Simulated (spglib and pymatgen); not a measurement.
# Ta$_{3}$Sb: a form to analyse

Here is the system:

```cif
data_Sb2Ta6
_chemical_formula_sum 'Ta6 Sb2'
_space_group_name_H-M_alt 'P 1'
_space_group_IT_number 1
_cell_length_a 5.27510
_cell_length_b 5.27510
_cell_length_c 5.27510
_cell_angle_alpha 90.000
_cell_angle_beta 90.000
_cell_angle_gamma 90.000
loop_
_space_group_symop_operation_xyz
  'x, y, z'
loop_
_atom_site_label
_atom_site_type_symbol
_atom_site_fract_x
_atom_site_fract_y
_atom_site_fract_z
_atom_site_occupancy
Ta1 Ta 0.25000 0.00000 0.50000 1
Ta2 Ta 0.75000 0.00000 0.50000 1
Ta3 Ta 0.50000 0.75000 0.00000 1
Ta4 Ta 0.50000 0.25000 0.00000 1
Ta5 Ta 0.00000 0.50000 0.75000 1
Ta6 Ta 0.00000 0.50000 0.25000 1
Sb1 Sb 0.00000 0.00000 0.00000 1
Sb2 Sb 0.50000 0.50000 0.50000 1
```

Reduce this cell to its standard setting and name the space group.

Cubic, point group m-3m, Pearson symbol cP8, A15 (Cr3Si type) structure; the primitive cell holds 8 atoms. Sites, in one of the equivalent choices of origin:

Space group Pm-3n (No. 223); a = 5.275 Å, b = 5.275 Å, c = 5.275 Å, α = 90.00°, β = 90.00°, γ = 90.00°

| atom | site | symmetry | x | y | z |
|---|---|---|---|---|---|
| Ta | 6c | -4m.2 | 0.0000 | 0.5000 | 0.2500 |
| Sb | 2a | m-3. | 0.0000 | 0.0000 | 0.0000 |

Structure: Materials Project mp-541, relaxed with DFT. (spglib and pymatgen; tolerance 0.01 Å.)
